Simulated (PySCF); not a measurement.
Gas-phase reaction: MoOF₄ + 3 H₂O → MoO₂(OH)₂ + 4 H + 4 F

Computed with PySCF (xtb for GFN2) and rigid-rotor harmonic-oscillator thermochemistry at 1 bar. † marks an energy on the PBE0/def2-TZVP geometry and frequencies; other levels use their own. MP2 and CCSD(T) freeze the core. Open shells (unrestricted): H (multiplicity 2), F (multiplicity 2); the rest are closed-shell singlets. GFN2 has no spin-polarisation term. Spin-orbit splitting is ignored; it lowers the true energy and changes the entropy of F. Mo: scalar-relativistic def2 core potential, no spin-orbit coupling. MP2 isn't extrapolated to the basis-set limit. CCSD(T) isn't extrapolated to the basis-set limit. Warning, large T1 diagnostic: MoO₂(OH)₂, MoOF₄ (CCSD(T)/def2-TZVPP†). Warning, point group unlike the PBE0 one: MoO₂(OH)₂ (GFN2-xTB).

```tsv
level	ΔH°(298 K), kJ
CCSD(T)/def2-TZVPP†	2291
GFN2-xTB	…
M06-2X/def2-TZVP†	…
MP2/def2-TZVPP†	2323
PBE0/def2-QZVP†	2315
r2SCAN/def2-TZVP†	…
```

What belongs in the gaps?


- GFN2-xTB, ΔH°(298 K), kJ: 2603
- M06-2X/def2-TZVP†, ΔH°(298 K), kJ: 2294
- r2SCAN/def2-TZVP†, ΔH°(298 K), kJ: 2326
